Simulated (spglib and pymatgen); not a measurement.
```cif
data_Ga12Y20
_chemical_formula_sum 'Y20 Ga12'
_space_group_name_H-M_alt 'P4/ncc :1'
_space_group_IT_number 130
_space_group_name_Hall 'P 4ab 2n -1ab'
_cell_length_a 7.64557
_cell_length_b 7.64557
_cell_length_c 14.16449
_cell_angle_alpha 90.000
_cell_angle_beta 90.000
_cell_angle_gamma 90.000
loop_
_space_group_symop_operation_xyz
  'x, y, z'
  '-y+1/2, x+1/2, z'
  '-x, -y, z'
  'y+1/2, -x+1/2, z'
  'x+1/2, -y+1/2, -z+1/2'
  '-y, -x, -z+1/2'
  '-x+1/2, y+1/2, -z+1/2'
  'y, x, -z+1/2'
  '-x+1/2, -y+1/2, -z'
  'y, -x, -z'
  'x+1/2, y+1/2, -z'
  '-y, x, -z'
  '-x, y, z+1/2'
  'y+1/2, x+1/2, z+1/2'
  'x, -y, z+1/2'
  '-y+1/2, -x+1/2, z+1/2'
loop_
_atom_site_label
_atom_site_type_symbol
_atom_site_symmetry_multiplicity
_atom_site_Wyckoff_symbol
_atom_site_fract_x
_atom_site_fract_y
_atom_site_fract_z
_atom_site_occupancy
Y1 Y 16 g 0.33240 0.32835 0.10354 1
Y2 Y 4 c 0.00000 0.50000 0.24623 1
Ga1 Ga 8 f 0.12171 0.12171 0.25000 1
Ga2 Ga 4 c 0.00000 0.50000 0.00159 1
```

### Question
Which lines does a powder of this crystal give with Cu Kα radiation (λ = 1.54184 Å)?

### Answer
Simulated powder pattern, Cu Kα, λ = 1.54184 Å (kinematic, ideal powder, no thermal factors, no anomalous dispersion; the 30 strongest lines at most, above 1 %, up to 2θ = 90°):

```
2θ (°)  I/Imax (%)       hkl
------  ----------  --------
12.50          4.5     (002)
26.50          3.7     (202)
26.82          4.8     (211)
30.17           12     (114)
32.33          100     (213)
33.14           14     (220)
34.53           38     (204)
37.19           46     (310)
38.12           12     (006)
41.39          7.1     (215)
43.14          5.3     (321)
49.58          7.9     (411)
50.66          3.8     (330)
51.62          6.2     (008)
52.55          5.4     (217)
53.06           13     (413)
53.61          5.6     (420)
54.31          8.3     (316)
57.37           13     (334)
62.52          3.5     (406)
65.12          5.0     (336)
65.26          4.7     (219)
65.32           10     (318)
67.88           10     (514)
68.65          7.5     (417)
69.08          9.1     (523)
72.02          3.4     (530)
74.46          4.5     (600)
79.54          5.5  (2 1 11)
84.73          5.4     (624)
```

Coordinates from mp-672256 of the Materials Project (computed, not measured). Worked out with spglib and pymatgen to 0.01 Å.
